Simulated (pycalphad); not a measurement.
CALPHAD calculation (pycalphad, COST 507 light-alloy database (1999)), 1 atm. No gas phase is included, though pure Mg would boil below 1650 K. The data set is of 1999 and partly superseded. The system is extrapolated from its subsystems; higher-order compounds may be missing. Kinetics are ignored, which matters at the lower temperatures.

Problem. How does the equilibrium phase assembly of Al-2.38Mg-0.25Cr (at.%) change on cooling from 1650 K to 350 K?

Solution. 
```csv
T (K),phases above,phases below
976.5,liquid,AL13CR2 + liquid
923.7,AL13CR2 + liquid,AL13CR2 + fcc + liquid
899.2,AL13CR2 + fcc + liquid,AL13CR2 + fcc
422.1,AL13CR2 + fcc,AL13CR2 + ALMG_BETA + fcc
```
Changes were sought between steps of 50 K, so a narrower field can be missed.

Database names, with the compositions (at.%) that they take in these runs: AL13CR2: Al 87 Cr 13; ALMG_BETA: Al 61 Mg 39.
